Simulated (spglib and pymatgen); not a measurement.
**Fe$_{2}$N in Pbcn**

Space group Pbcn (No. 60); a = 4.3474 Å, b = 5.4684 Å, c = 4.7463 Å, α = β = γ = 90.00°

| atom | site | symmetry | x | y | z |
|---|---|---|---|---|---|
| Fe | 8d | 1 | 0.2508 | 0.1266 | 0.0847 |
| N | 4c | .2. | 0.0000 | 0.3651 | 0.2500 |

In the conventional cell, repeated periodically, the N atom at (0.0000, 0.3651, 0.2500) of the first cell is removed; no atom relaxes.

Task: Which space group has the crystal after this change?

Result: Monoclinic, point group 2 (order 2, from 8), Pearson symbol mP11. Geometry alone; nothing is said of energy. Sites in one of the equivalent settings:

Space group P2 (No. 3); a = 4.3474 Å, b = 5.4684 Å, c = 4.7463 Å, α = 90.00°, β = 90.00°, γ = 90.00°

| atom | site | symmetry | x | y | z |
|---|---|---|---|---|---|
| Fe | 2e | 1 | 0.7492 | 0.1266 | 0.1653 |
| Fe | 2e | 1 | 0.2508 | 0.8734 | 0.3347 |
| Fe | 2e | 1 | 0.2492 | 0.3734 | 0.3347 |
| Fe | 2e | 1 | 0.7508 | 0.6266 | 0.1653 |
| N | 1d | 2 | 0.5000 | 0.1349 | 0.5000 |
| N | 1c | 2 | 0.5000 | 0.8651 | 0.0000 |
| N | 1b | 2 | 0.0000 | 0.6349 | 0.5000 |

Coordinates from mp-21476 of the Materials Project (computed, not measured). Analysis: spglib and pymatgen, 0.01 Å.
